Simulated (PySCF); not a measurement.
Gas-phase reaction: 2 SnO2 + N → Sn2O2 + NO2

Energies from PySCF, thermal terms from the rigid-rotor harmonic-oscillator model, ideal gas at 1 bar. † marks an energy on the PBE0/def2-TZVP geometry and frequencies. MP2 and CCSD(T) freeze the core. Open shells (unrestricted): N (multiplicity 4), NO2 (multiplicity 2); the rest are closed-shell singlets. Sn: scalar-relativistic def2 core potential, no spin-orbit coupling. SnO2, Sn2O2: computed as isolated molecules; such fragments, hydroxides, amides, oligomers or adducts are transient or little studied in the gas. MP2 isn't extrapolated to the basis-set limit; its ΔH°(298 K) is -777.4 kJ in def2-SVP and -715.6 kJ in def2-TZVPP. CCSD(T) isn't extrapolated to the basis-set limit; its ΔH°(298 K) is -793.6 kJ in def2-SVP and -720.4 kJ in def2-TZVPP. The harmonic model lacks anharmonicity and excited electronic states, which grow with temperature; levels with a mode under 35 cm⁻¹ are left out. Warning, large T1 diagnostic: Sn2O2, SnO2 (CCSD(T)/def2-TZVPP†).

ΔH° and ΔS° at 298 K: CCSD(T)/def2-TZVPP† -720 kJ, -112 J/K; M06-2X/def2-TZVP† -807 kJ, -112 J/K; MP2/def2-SVP† -777 kJ, -112 J/K; r2SCAN/def2-TZVP† -784 kJ, -112 J/K.

### Question
With the heat capacities included, give log10 K (1 bar) at 600, 1400, 1800, 2000, 2500 K from CCSD(T)/def2-TZVPP†, M06-2X/def2-TZVP†, MP2/def2-SVP†, r2SCAN/def2-TZVP†.

### Answer
```json
[
 {"T (K)": "600", "CCSD(T)/def2-TZVPP†": "56.7", "M06-2X/def2-TZVP†": "64.3", "MP2/def2-SVP†": "61.7", "r2SCAN/def2-TZVP†": "62.2"},
 {"T (K)": "1400", "CCSD(T)/def2-TZVPP†": "20.5", "M06-2X/def2-TZVP†": "23.8", "MP2/def2-SVP†": "22.7", "r2SCAN/def2-TZVP†": "22.9"},
 {"T (K)": "1800", "CCSD(T)/def2-TZVPP†": "14.5", "M06-2X/def2-TZVP†": "17.0", "MP2/def2-SVP†": "16.1", "r2SCAN/def2-TZVP†": "16.3"},
 {"T (K)": "2000", "CCSD(T)/def2-TZVPP†": "12.3", "M06-2X/def2-TZVP†": "14.6", "MP2/def2-SVP†": "13.8", "r2SCAN/def2-TZVP†": "14.0"},
 {"T (K)": "2500", "CCSD(T)/def2-TZVPP†": "8.5", "M06-2X/def2-TZVP†": "10.3", "MP2/def2-SVP†": "9.7", "r2SCAN/def2-TZVP†": "9.8"}
]
```
